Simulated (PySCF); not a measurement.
Gas-phase reaction: 2 BF + 4 OH = B(OH)3 + BF2OH

Method: PySCF energies (xtb for GFN2) plus ideal-gas RRHO corrections (1 bar). † marks an energy on the PBE0/def2-TZVP geometry and frequencies; other levels use their own. MP2 freezes the core. Open shells (unrestricted): OH (multiplicity 2, electronic degeneracy 4); the rest are closed-shell singlets. GFN2 has no spin-polarisation term. Spin-orbit splitting is ignored; it lowers the true energy and changes the entropy of OH. BF2OH: computed as isolated molecules; such fragments, hydroxides, amides, oligomers or adducts are transient or little studied in the gas. MP2 isn't extrapolated to the basis-set limit; its ΔH°(298 K) is -2142.7 kJ in def2-SVP and -2130.6 kJ in def2-TZVPP. The harmonic model lacks anharmonicity and excited electronic states, which grow with temperature; levels with a mode under 35 cm⁻¹ are left out. Internal rotation in B(OH)3, BF2OH is treated as a harmonic vibration of one conformer, which makes the entropy rough.

```tsv
level	ΔE electronic, kJ	ΔH°(298 K), kJ	ΔS°(298 K), J/K	ΔG°(1400 K), kJ
GFN2-xTB	-2626	-2574	-589	-1747
MP2/def2-SVP†	-2205	-2143	-594	-1302
PBE/def2-SVP	-2229	-2168	-593	-1330
PBE/def2-TZVP†	-2131	-2069	-594	-1228
LDA/def2-TZVP†	-2472	-2410	-594	-1570
ωB97M-V/def2-TZVP†	-2088	-2026	-594	-1185
```
ΔH° is lowest at GFN2-xTB and highest at ωB97M-V/def2-TZVP†. No reference value is set beside these.
